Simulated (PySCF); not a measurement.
**Computed properties of Nb(S)(Cl)2(Me) (CH₃Cl₂NbS), SMILES [S]=[Nb]([CH3])([Cl])[Cl], multiplicity 1**

Nb(S)(Cl)2(Me) (CH3Cl2NbS), SMILES [Nb](=[S])([Cl])([CH3])[Cl], multiplicity 1. The structure is a stationary point at B3LYP-D3(BJ)/def2-SVP. The spin state was assumed, not searched. The structure was generated by enumeration; whether it is a known compound was not checked. The def2 effective core potentials stand for the cores of Nb; spin–orbit coupling is left out. Other conformers were not sampled. All values are computed for the isolated molecule unless a solvent is named; none is compared with measurement here.

**Structure.** The optimised structure has Cs symmetry. All 18 harmonic modes at B3LYP-D3(BJ)/def2-SVP (PySCF) are real, so it is a minimum. With heavy atoms numbered as in [Nb:1](=[S:2])([Cl:3])([Cl:4])[CH3:5], the shortest bond between them is Nb1–C5 at 2.127 Å and the longest Nb1–Cl4 at 2.297 Å.

**Vibrations.** The strongest infrared lines (harmonic, unscaled, degenerate partners summed) lie at 424 cm⁻¹ (59 km/mol, Cl 52 %, Nb 32 %, H 14 %), 537 cm⁻¹ (48 km/mol, C 61 %, H 23 %, Nb 13 %), 563 cm⁻¹ (38 km/mol, S 54 %, H 20 %, Nb 20 %). The softest mode is at 98 cm⁻¹ and the zero-point energy is 24.4 kcal/mol.

**Electronic structure.** PBE0/def2-TZVP (PySCF) places the frontier levels at -8.15 and -3.15 eV, a gap of 5.00 eV, and gives a dipole moment of 1.95 D and a mean polarisability of 99.8 bohr³. PBE/def2-TZVP (PySCF) at the same geometry gives -7.00 and -3.93 eV, so its gap is 1.93 eV narrower. An orbital gap is neither the optical nor the fundamental gap.

**Excitations.** TDA-M06-2X/def2-SVPD (PySCF) has S1 at 3.46 eV (359 nm, f = 0.000, dark); the most intense of the 10 singlets computed lies at 4.11 eV (f = 0.01). T1 (TDA) is at 3.04 eV, 0.42 eV under S1. TDA-PBE/def2-SVPD (PySCF) puts S1 at 3.24 eV. No vertical singlet excitation falls in the visible range (under 3.1 eV).
